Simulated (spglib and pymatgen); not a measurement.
Space group Pm-3m (No. 221); a = 3.778 Å, b = 3.778 Å, c = 3.778 Å, α = 90.00°, β = 90.00°, γ = 90.00°

| atom | site | symmetry | x | y | z |
|---|---|---|---|---|---|
| Tb | 1a | m-3m | 0.0000 | 0.0000 | 0.0000 |
| Tl | 1b | m-3m | 0.5000 | 0.5000 | 0.5000 |

**Question.** Do the factor-group analysis of the Γ-point phonons.

**Answer.** Point group m-3m, 2 atoms in the primitive cell, 6 modes. Γ = 2T1u. Acoustic: T1u. IR active: T1u. Raman active: none. Silent: none. (Labels as in phonopy's character tables, standard setting.)

Coordinates from mp-30878 of the Materials Project (computed, not measured). Analysis: spglib and pymatgen, 0.01 Å.
